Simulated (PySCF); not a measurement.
Gas-phase reaction: 3 AlH + C₃H₆ (propylene) → 3 AlCH₃

Energies from PySCF, thermal terms from the rigid-rotor harmonic-oscillator model, ideal gas at 1 bar. † marks an energy on the PBE0/def2-TZVP geometry and frequencies; other levels use their own. CCSD(T) freezes the core. All species are closed-shell singlets. AlCH₃: computed as isolated molecules; such fragments, hydroxides, amides, oligomers or adducts are transient or little studied in the gas. CCSD(T) isn't extrapolated to the basis-set limit; its ΔH°(298 K) is -201.0 kJ in def2-SVP and -221.9 kJ in def2-TZVPP. The harmonic model lacks anharmonicity and excited electronic states, which grow with temperature; levels with a mode under 35 cm⁻¹ are left out. Internal rotation in C₃H₆ (propylene) is treated as a harmonic vibration of one conformer, which makes the entropy rough.

ΔH° and ΔS° at 298 K: BLYP/def2-TZVP† -204 kJ, -107 J/K; CCSD(T)/def2-TZVPP† -222 kJ, -107 J/K; PBE/def2-SVP -230 kJ, -106 J/K; PBE0/def2-QZVP† -246 kJ, -107 J/K; PBE0/def2-SVP† -236 kJ, -107 J/K.

Question: With the heat capacities included, give log10 K (1 bar) at 500, 1000, 1200, 1400, 2000 K from BLYP/def2-TZVP†, CCSD(T)/def2-TZVPP†, PBE/def2-SVP, PBE0/def2-QZVP†, PBE0/def2-SVP†.

Answer: 
```csv
T (K),BLYP/def2-TZVP†,CCSD(T)/def2-TZVPP†,PBE/def2-SVP,PBE0/def2-QZVP†,PBE0/def2-SVP†
500,15.8,17.6,18.5,20.1,19.1
1000,5.1,6.0,6.5,7.3,6.8
1200,3.3,4.1,4.5,5.1,4.7
1400,2.1,2.7,3.1,3.6,3.2
2000,-0.3,0.2,0.5,0.8,0.6
```
